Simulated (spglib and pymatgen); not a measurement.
CrN: one structure

```cif
data_Cr2N2
_chemical_formula_sum 'Cr2 N2'
_space_group_name_H-M_alt 'Pmmn :1'
_space_group_IT_number 59
_space_group_name_Hall 'P 2 2ab -1ab'
_cell_length_a 3.00316
_cell_length_b 4.10961
_cell_length_c 2.86462
_cell_angle_alpha 90.000
_cell_angle_beta 90.000
_cell_angle_gamma 90.000
loop_
_space_group_symop_operation_xyz
  'x, y, z'
  '-x, -y, z'
  'x+1/2, -y+1/2, -z'
  '-x+1/2, y+1/2, -z'
  '-x+1/2, -y+1/2, -z'
  'x+1/2, y+1/2, -z'
  '-x, y, z'
  'x, -y, z'
loop_
_atom_site_label
_atom_site_type_symbol
_atom_site_symmetry_multiplicity
_atom_site_Wyckoff_symbol
_atom_site_fract_x
_atom_site_fract_y
_atom_site_fract_z
_atom_site_occupancy
Cr1 Cr 2 a 0.00000 0.00000 0.29269 1
N1 N 2 b 0.00000 0.50000 0.21501 1
```

Problem. Treat the ions as point charges Cr +3, N -3: what are the Madelung potentials and the lattice sum per formula unit?

Solution. Ewald energy -109.01 eV per CrN (-10518 kJ/mol). Potentials: Cr (2a) -36.33 V, N (2b) 36.35 V (zero of potential: the cell average). This is the point-charge term alone, without repulsion, polarisation or covalency.

Structure: Materials Project mp-1232890, relaxed with DFT. Analysis: spglib and pymatgen, 0.01 Å.
